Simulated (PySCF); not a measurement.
Gas-phase reaction: 2 GaF + 2 CF4 ⇌ Ga2F6 + C2F4

Computed with PySCF and rigid-rotor harmonic-oscillator thermochemistry at 1 bar. † marks an energy on the PBE0/def2-TZVP geometry and frequencies; other levels use their own. MP2 and CCSD(T) freeze the core. All species are closed-shell singlets. Ga: all electrons, no relativistic terms. Ga2F6: computed as isolated molecules; such fragments, hydroxides, amides, oligomers or adducts are transient or little studied in the gas. MP2 isn't extrapolated to the basis-set limit. CCSD(T) isn't extrapolated to the basis-set limit.

CCSD(T)/def2-SVP† gives ΔH°(298 K) = -302 kJ.

Q: What do PBE/def2-TZVP†, PBE0/def2-TZVP, MP2/def2-SVP† give?

A: PBE/def2-TZVP†: -229 kJ; PBE0/def2-TZVP: -246 kJ; MP2/def2-SVP†: -347 kJ. For scale, ΔH°(298 K) is -302 kJ at this level, -255 kJ at ωB97M-V/def2-TZVP†, and runs from -358 to -204 kJ over the 18 levels computed.
